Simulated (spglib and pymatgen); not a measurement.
```cif
data_Er4In4Pt16
_chemical_formula_sum 'Er4 In4 Pt16'
_space_group_name_H-M_alt 'F-43m'
_space_group_IT_number 216
_space_group_name_Hall 'F -4 2 3'
_cell_length_a 7.63398
_cell_length_b 7.63398
_cell_length_c 7.63398
_cell_angle_alpha 90.000
_cell_angle_beta 90.000
_cell_angle_gamma 90.000
loop_
_atom_site_label
_atom_site_type_symbol
_atom_site_symmetry_multiplicity
_atom_site_Wyckoff_symbol
_atom_site_fract_x
_atom_site_fract_y
_atom_site_fract_z
_atom_site_occupancy
Er1 Er 4 a 0.00000 0.00000 0.00000 1
In1 In 4 d 0.75000 0.75000 0.75000 1
Pt1 Pt 16 e 0.37535 0.37535 0.37535 1
```

Problem. Decompose the zone-centre vibrations into irreducible representations and say which are IR or Raman active.

Solution. Point group -43m, 6 atoms in the primitive cell, 18 modes. Γ = A1 + E + T1 + 4T2. Acoustic: T2. IR active: 3T2. Raman active: A1 + E + 3T2. Silent: T1. (Labels as in phonopy's character tables, standard setting.)

Structure: Materials Project mp-1080382, relaxed with DFT. Worked out with spglib and pymatgen to 0.01 Å.
